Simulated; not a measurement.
DFT, PBE, plane waves, the program's default PAW files: diamond-structure Si, atoms displaced (Si16), 16 atoms. Basis and mesh were picked for this test and aren't claimed converged.

```yaml
cell: 7.68, 7.68, 7.68 Å; 60, 60, 60°
distance_to_the_nearest_atom: 2.26 to 2.34 Å
task: single point
k mesh: 4×4×4
hamiltonian.xc: pbe
kind_of_files: paw
scf.occupations.method: fixed
output.forces: true
accuracy: medium (default)
basis.precision: auto (default)
basis.xc_grid: 2 (default)
scf.eigensolver.kind: auto (default)
scf.mixing.algorithm: auto (default)
scf.mixing.preconditioner: auto (default)
scf.convergence.dr2_threshold: 3.20383e-07 (default)
scf.lower_state_search: light (default)
k-points after symmetry: 36
bands_at_the_start: 48
electrons: 64
plane waves at Γ: 6231
cutoff (eV): 420
FFT grid: 54×54×54
symmetry_operations: 1
```

It runs on a single node (AMD EPYC (Zen 5), 96 cores on 1 socket, no SMT, 12 L3 cache groups).

Times are wall-clock medians of two to five repeats, from the common launch until the last copy ends, with nothing else on the machine. Unless noted, each process is bound to its own block of adjacent cores. The build: release build for x86-64 with AVX-512, one process with threads; another build can shift the numbers. Scratch files lie in a memory file system.

Ways to fill 96 cores (the node offers 329 GiB):
- 2 copies of 48 threads, --max-ram 122880MiB
- 12 copies of 8 threads, --max-ram 20480MiB
- 48 copies of 2 threads, --max-ram 5120MiB
- 24 copies of 4 threads, --max-ram 10240MiB
- 4 copies of 24 threads, --max-ram 61440MiB
- 3 copies of 32 threads, --max-ram 81920MiB
- 6 copies of 16 threads, --max-ram 40960MiB
- 96 threads, --max-ram 200GiB

Q: Which packing maximises jobs per hour, and what does it cost in the time of one job?

A: 48 copies of 2 threads, --max-ram 5120MiB: 14000 jobs an hour; within 8 % of it: 24 copies of 4 threads, --max-ram 10240MiB; 12 copies of 8 threads, --max-ram 20480MiB. At the low end 96 threads, --max-ram 200GiB gives 3900. The best is the narrowest job tried, and narrower ones have no timing here.

```
way                                          time till all copies end  jobs an hour  memory in all, scratch files included
-------------------------------------------  ------------------------  ------------  -------------------------------------
48 copies of 2 threads, --max-ram 5120MiB                        12 s         14000                                 28 GiB
24 copies of 4 threads, --max-ram 10240MiB                      6.2 s         14000                                 17 GiB
12 copies of 8 threads, --max-ram 20480MiB                      3.2 s         13000                                 11 GiB
6 copies of 16 threads, --max-ram 40960MiB                      1.8 s         12000                                8.1 GiB
4 copies of 24 threads, --max-ram 61440MiB                      1.4 s         10000                                7.2 GiB
3 copies of 32 threads, --max-ram 81920MiB                      1.1 s         10000                                6.5 GiB
2 copies of 48 threads, --max-ram 122880MiB                    0.94 s          7600                                4.7 GiB
96 threads, --max-ram 200GiB                                   0.93 s          3900                                2.8 GiB
```

Keys are those of the program.
